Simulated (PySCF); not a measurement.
Gas-phase reaction: N2H2 + SiH3 ⇌ H2SiNH + NH2

Method: PySCF energies (xtb for GFN2) plus ideal-gas RRHO corrections (1 bar). † marks an energy on the PBE0/def2-TZVP geometry and frequencies; other levels use their own. MP2 and CCSD(T) freeze the core. Open shells (unrestricted): SiH3 (multiplicity 2), NH2 (multiplicity 2); the rest are closed-shell singlets. GFN2 has no spin-polarisation term. H2SiNH: computed as isolated molecules; such fragments, hydroxides, amides, oligomers or adducts are transient or little studied in the gas. MP2 isn't extrapolated to the basis-set limit. CCSD(T) isn't extrapolated to the basis-set limit. Warning, large T1 diagnostic: H2SiNH (CCSD(T)/def2-SVP†).

MP2/def2-TZVPP† gives ΔH°(298 K) = -48 kJ.

What do MP2/def2-SVP†, CCSD(T)/def2-SVP†, GFN2-xTB give?

MP2/def2-SVP†: -10 kJ; CCSD(T)/def2-SVP†: -2 kJ; GFN2-xTB: -83 kJ. For scale, ΔH°(298 K) is -48 kJ at this level, -40 kJ at ωB97M-V/def2-TZVP†, and runs from -83 to 3 kJ over the 20 levels computed.
